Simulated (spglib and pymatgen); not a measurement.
```cif
data_Ge12Ni2Tm4
_chemical_formula_sum 'Tm4 Ni2 Ge12'
_space_group_name_H-M_alt 'Amm2'
_space_group_IT_number 38
_space_group_name_Hall 'A 2 -2'
_cell_length_a 4.02080
_cell_length_b 3.99669
_cell_length_c 21.21499
_cell_angle_alpha 90.000
_cell_angle_beta 90.000
_cell_angle_gamma 90.000
loop_
_atom_site_label
_atom_site_type_symbol
_atom_site_symmetry_multiplicity
_atom_site_Wyckoff_symbol
_atom_site_fract_x
_atom_site_fract_y
_atom_site_fract_z
_atom_site_occupancy
Tm1 Tm 2 b 0.50000 0.50000 0.72330 1
Tm2 Tm 2 b 0.50000 0.50000 0.38620 1
Ni1 Ni 2 a 0.00000 0.00000 0.44360 1
Ge1 Ge 2 b 0.50000 0.50000 0.00150 1
Ge2 Ge 2 b 0.50000 0.50000 0.11920 1
Ge3 Ge 2 a 0.00000 0.00000 0.00160 1
Ge4 Ge 2 a 0.00000 0.00000 0.12020 1
Ge5 Ge 2 a 0.00000 0.00000 0.33610 1
Ge6 Ge 2 a 0.00000 0.00000 0.76120 1
```

Task: List the strongest reflections for neutron radiation (λ = 1.5401 Å).

Result: Simulated powder pattern, neutron, λ = 1.5401 Å (kinematic, ideal powder, no thermal factors, coherent scattering alone; the 30 strongest lines at most, above 1 %, up to 2θ = 90°):

```csv
2θ (°),d (Å),I/Imax (%),hkl
8.33,10.607,13,(002)
31.81,2.810,11,(111)
33.72,2.655,14,(106)
33.76,2.652,16,(008)
34.04,2.631,100,(113)
37.19,2.415,13,(017)
38.14,2.357,19,(115)
43.67,2.070,26,(117)
44.58,2.030,21,(019)
45.04,2.010,40,(200)
45.33,1.998,40,(020)
48.46,1.876,9.6,(1 0 10)
50.29,1.812,40,(119)
56.82,1.618,11,(1 0 12)
57.46,1.602,13,(208)
57.67,1.597,11,(126)
57.70,1.596,13,(028)
59.79,1.545,11,(217)
65.24,1.429,23,(219)
65.82,1.417,44,(220)
68.52,1.368,11,(1 2 10)
74.96,1.266,17,(1 1 15)
75.51,1.258,14,(1 2 12)
76.01,1.251,27,(313)
76.06,1.250,17,(228)
76.42,1.245,27,(133)
82.16,1.172,10,(317)
82.57,1.167,10,(137)
87.01,1.119,19,(319)
87.42,1.114,19,(139)
```

Structure: Materials Project mp-1205942, relaxed with DFT. By spglib and pymatgen, symprec 0.01 Å.
